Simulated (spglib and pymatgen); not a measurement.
Space group C2/m (No. 12); a = 8.8406 Å, b = 5.6100 Å, c = 7.4572 Å, α = γ = 90.00°, β = 94.19°

```
atom  site  symmetry       x       y       z
----  ----  --------  ------  ------  ------
In      2a       2/m  0.0000  0.0000  0.0000
Ag      4i         m  0.3317  0.0000  0.3207
Ag      2c       2/m  0.5000  0.5000  0.5000
P       4i         m  0.1613  0.5000  0.2095
O       4i         m  0.2441  0.0000  0.6071
O       4i         m  0.2626  0.5000  0.0504
O       8j         1  0.0545  0.2752  0.2034
```

### Question
How many optical modes are there at Γ, of which symmetry, and which show in IR and Raman spectra?

### Answer
Point group 2/m, 14 atoms in the primitive cell, 42 modes. Γ = 11Ag + 7Bg + 9Au + 15Bu. Acoustic: Au + 2Bu. IR active: 8Au + 13Bu. Raman active: 11Ag + 7Bg. Silent: none. (Labels as in phonopy's character tables, standard setting.)

### Question
Which tensor components does the point group allow?

### Answer
```
Property                                                                                                     Value
------------------------  ----------------------------------------------------------------------------------------
Point group                                                                                                    2/m
Centre of inversion                                                                                            yes
Chiral (Sohncke) group                                                                                          no
Spontaneous polarisation                                                                                 forbidden
Dielectric tensor                                                       4 independent; non-zero ε11, ε22, ε33, ε13
Piezoelectric tensor                                                                                      all zero
Elastic tensor            13 independent; non-zero C11, C12, C13, C15, C22, C23, C25, C33, C35, C44, C46, C55, C66
```

(Cartesian frame: b along y, a along x; Voigt indices.)

Coordinates from mp-555746 of the Materials Project (computed, not measured). (spglib and pymatgen; tolerance 0.01 Å.)
